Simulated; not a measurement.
Unnamed-code run on BN (F-43m, 2 atoms in the cell): self-consistent single point.

Computed with PBEsol, PAW files at level accurate made with PBE (plane waves; the unnamed code).

```yaml
crystal:
  lattice:
    - [0.00000, 1.84854, 1.84854]
    - [1.84854, 0.00000, 1.84854]
    - [1.84854, 1.84854, 0.00000]
  atoms:
    - { symbol: B, position: [0.00000, 0.00000, 0.00000] }
    - { symbol: N, position: [0.75000, 0.75000, 0.75000] }
```

Reference input (self-consistent single point, DFT, PBEsol, plane waves, harder PAW files (source: dft) made with PBE): basis.ecutwfc = 870 eV; kpoints.mp_grid.grid = 8 8 8; hamiltonian.xc = pbesol; hamiltonian.pseudopotentials = {kind: paw, source: dft}; scf.occupations.method = fixed. This run's input differs from it in these lines:

Input for the unnamed code:
```diff
@@ -9,4 +9,2 @@
     - { symbol: N, position: [0.75000000, 0.75000000, 0.75000000] }
-basis:
-  ecutwfc: 870.0 eV
 kpoints:
@@ -15,3 +13,3 @@
   xc: pbesol
-  pseudopotentials: { kind: paw, source: dft }
+  pseudopotentials: { kind: paw, level: accurate }
 scf:
```

Log, with long lists cut:

```
SCF iter   1: F=—  HF=-534.291555 eV  |F-HF|=—  |Δ(HF+E_count)|=         —  Δρ=1.29e-1  dr2=1.73e0  ethr=3.10e-3  ⟨swp⟩=4.7  Hψ=1479  notcnv=0  defer=35
all-band conjugate gradients solve this SCF's bands
preconditioner: auto → none
SCF iter   2: F=—  HF=-533.804529 eV  |F-HF|=—  |Δ(HF+E_count)|=   4.87e-1  Δρ=5.77e-2  dr2=2.35e-1  ethr=3.10e-3  ⟨swp⟩=2.0  Hψ=664  notcnv=0  defer=25
SCF iter   3: F=—  HF=-533.748193 eV  |F-HF|=—  |Δ(HF+E_count)|=   5.63e-2  Δρ=2.06e-2  dr2=3.45e-2  ethr=2.94e-3  ⟨swp⟩=3.0  Hψ=395  notcnv=0  defer=49
SCF iter   4: F=—  HF=-533.741592 eV  |F-HF|=—  |Δ(HF+E_count)|=   6.60e-3  Δρ=2.44e-3  dr2=2.79e-4  ethr=4.31e-4  ⟨swp⟩=3.0  Hψ=404  notcnv=0  defer=52
SCF iter   5: F=—  HF=-533.741622 eV  |F-HF|=—  |Δ(HF+E_count)|=   3.04e-5  Δρ=2.14e-4  dr2=3.00e-6  ethr=3.49e-6  ⟨swp⟩=2.8  Hψ=407  notcnv=0  defer=52
SCF iter   6: F=—  HF=-533.741627 eV  |F-HF|=—  |Δ(HF+E_count)|=   4.10e-6  Δρ=2.05e-5  dr2=8.84e-9  ethr=1.25e-9  ⟨swp⟩=5.4  Hψ=1440  notcnv=0
SCF iter   7: F=-533.741627 eV  HF=-533.741627 eV  |F-HF|=1.17e-10  |Δ(HF+E_count)|=   1.06e-8  Δρ=1.37e-6  dr2=1.70e-10  ethr=1.10e-10  ⟨swp⟩=1.6  Hψ=735  notcnv=0
SCF 1 converged in 7 iterations: F = -533.741627 eV  dr2 = 1.70e-10
Free energy (F): -533.741627 eV
Internal energy: -533.741627 eV  (E = F + TS)
E sigma→0 (E₀):  -533.741627 eV
Fermi energy:    10.065201 eV
--- Forces (eV/Å), atoms counted from 1 ---
  atom   1  B     -0.00000000     0.00000000     0.00000000
  atom   2  N      0.00000000     0.00000000     0.00000000
--- Stress (GPa, compression-positive) ---
      -25.144078       0.000000      -0.000000
        0.000000     -25.144078       0.000000
        0.000000       0.000000     -25.144078
  P = ⅓ Tr σ = -25.1441 GPa (-251.441 kbar)
  The stress holds the Pulay correction. Without it, at fixed plane waves, as pw.x and ABINIT print it: P = -25.3981 GPa
```

The run converged in 7 iterations. Against the reference run the pressure moves little (-25.16 to -25.14 GPa) and the gap on the mesh moves little (4.209 to 4.208 eV). The full log also holds: “WARN basis.ecutwfc = 900 eV, the default”.

The starting cell comes from a database of computed structures (which also holds hypothetical and non-ambient phases and stackings), without a prior relaxation at this level. Its lattice was rescaled by a random factor within 2.5 % of one. With a pressure of about -25 GPa the cell is away from its equilibrium volume at this level. The unnamed code's pressure includes its estimate of the finite-basis (Pulay) stress.
